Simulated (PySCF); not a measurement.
C₄H₂O₄, SMILES Oc1c(O)c(=O)c1=O. The structure is a stationary point at PBE-D3(BJ)/def2-SVP. Other conformers were not sampled.

Computed with PBE-D3(BJ)/def2-SVP (PySCF 2.14.0).

Harmonic wavenumbers (cm⁻¹): 92, 180, 205, 257, 279, 448, 499, 529, 577, 591, 664, 693, 770, 937, 975, 1052, 1283, 1313, 1444, 1693, 1828, 1868, 3602, 3642. Rotational constants (GHz): 2.495, 2.388, 1.220; symmetry number 1.

**Question.** Work out the zero-point energy and the ideal-gas rigid-rotor harmonic-oscillator thermochemistry at 298.15 K and 1 atm.

**Answer.** ZPE = ½ Σ hcν = ½ × 25420 cm⁻¹ = 36.34 kcal/mol. H − E(el) = 41.43 kcal/mol. Entropy in cal/(mol K): translation 40.11, rotation 28.18, vibration 15.54, total 83.84. G − E(el) = 16.43 kcal/mol. Cp = 27.10 cal/(mol K). Modes under 150 cm⁻¹ make the vibrational entropy uncertain.
